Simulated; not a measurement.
System: C₃H₈O, charge 0, singlet. C3H8O (propan-2-ol, SMILES CC(C)O).
B3LYP-D3(BJ)/def2-TZVP minimum from the program:
```xyz
12

O      0.0347     1.3712    -0.1556
C     -0.0020     0.0373     0.3642
H      0.8765     1.7719     0.0865
H      0.0091     0.0792     1.4623
C     -1.3197    -0.5631    -0.0881
C      1.1999    -0.7688    -0.1098
H     -1.3550    -0.6146    -1.1781
H      1.2108    -0.8247    -1.2002
H     -2.1540     0.0500     0.2534
H      2.1353    -0.3089     0.2197
H     -1.4404    -1.5708     0.3127
H      1.1710    -1.7843     0.2909
```
Charge 0, spin multiplicity 1.

Total energies in hartree. Radicals and triplets start from unrestricted determinants; spin-orbit coupling is neglected. Correlated methods leave the cores frozen. No relativity. For partners of very few electrons the exact lower level stands in for a higher one.

```tsv
species	HF/cc-pVTZ	CCSD(T)/cc-pVTZ	HF/cc-pVQZ	CCSD(T)/cc-pVQZ	CCSD(T)/cc-pVDZ	CCSDT(Q)/cc-pVDZ
1: C3H8O (SMILES C(C)(C)O)	-193.19479	-194.04098	-193.20884	-194.10209	-193.82752	-193.82962
2: O (triplet)	-74.81176	-74.97396	-74.81729	-74.99357	-74.90995	-74.91013
3: C (triplet)	-37.69157	-37.78076	-37.69331	-37.78654	-37.76038	-37.76071
4: H (doublet)	-0.49981	-0.49981	-0.49995	-0.49995	-0.49928	-0.49928
```

Problem. Work out the enthalpy of formation at 298 K (by atomisation, with harmonic B3LYP-D3(BJ) thermal terms and the atoms' measured values of the G2/97 table; no spin-orbit terms) in kcal/mol: take Hartree-Fock from cc-pVQZ, extrapolate the CCSD(T) correlation energy as X^-3 (X = 3, 4), and add CCSDT(Q) - CCSD(T) in cc-pVDZ. The further terms named in the bracket sum to +1.66316 hartree. 1 hartree = 627.51 kcal/mol.

Solution. 
Species 1: correlation (64·(-0.89325) - 27·(-0.84619))/37 = -0.92759; step -0.00210; E1 = -193.20884 + (-0.92759) + (-0.00210) = -194.13853
Species 2: correlation (64·(-0.17628) - 27·(-0.16220))/37 = -0.18655; step -0.00018; E2 = -74.81729 + (-0.18655) + (-0.00018) = -75.00402
Species 3: correlation (64·(-0.09323) - 27·(-0.08919))/37 = -0.09618; step -0.00033; E3 = -37.69331 + (-0.09618) + (-0.00033) = -37.78982
Species 4: correlation (64·(0.00000) - 27·(0.00000))/37 = 0.00000; step +0.00000; E4 = -0.49995 + (0.00000) + (+0.00000) = -0.49995
+1·E1 -1·E2 -3·E3 -8·E4 +1.66316 = -0.10229 hartree = -64.2 kcal/mol. Measured: -65.2 kcal/mol, -272.8 kJ/mol (Active Thermochemical Tables 1.112 (ions: stationary electron), as tabulated in the package chemicals); atomic spin-orbit terms, which the calculations lack, would raise the computed values. The composite differs from it by +1.0 kcal/mol; core, relativistic and spin-orbit terms are not in it.
